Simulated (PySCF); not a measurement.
Gas-phase reaction: 6 C₃H₇ (i-propyl) → C₂H₂ (acetylene) + 4 C₄H₁₀ (isobutane)

Energies from PySCF, thermal terms from the rigid-rotor harmonic-oscillator model, ideal gas at 1 bar. Table values come from the NASA 1993 polynomials. † marks an energy on the PBE0/def2-TZVP geometry and frequencies; other levels use their own. MP2 and CCSD(T) freeze the core. 6-31G* has spherical d functions here. Open shells (unrestricted): C₃H₇ (i-propyl) (multiplicity 2); the rest are closed-shell singlets. B3LYP is the form with VWN-RPA correlation. MP2 isn't extrapolated to the basis-set limit; its ΔH°(298 K) is -874.9 kJ in def2-SVP and -902.6 kJ in def2-TZVPP. CCSD(T) isn't extrapolated to the basis-set limit. The harmonic model lacks anharmonicity and excited electronic states, which grow with temperature; levels with a mode under 35 cm⁻¹ are left out. Internal rotation in C₃H₇ (i-propyl), C₄H₁₀ (isobutane) is treated as a harmonic vibration of one conformer, which makes the entropy rough. The table's entry may be an old estimate for C₃H₇ (i-propyl) (not checked at source).

log10 K (1 bar standard state):

| T (K) | table | B3LYP/def2-TZVP† | CCSD(T)/def2-SVP† | HF/6-31G* | M06-2X/def2-TZVP† | MP2/def2-TZVPP† |
|---|---|---|---|---|---|---|
| 500 | 72.8 | 53.3 | 64.9 | 29.0 | 64.4 | 73.7 |
| 800 | 39.3 | 25.4 | 32.6 | 10.5 | 32.3 | 38.1 |
| 1400 | 15.9 | 5.5 | 9.6 | -2.7 | 9.5 | 12.8 |
| 1600 | 12.1 | 2.2 | 5.8 | -4.9 | 5.7 | 8.5 |
| 2500 | 2.6 | -6.1 | -3.8 | -10.3 | -3.8 | -2.0 |
Ten kJ in ΔG° is worth 1.04 decades in K at 500 K and 0.21 at 2500 K.
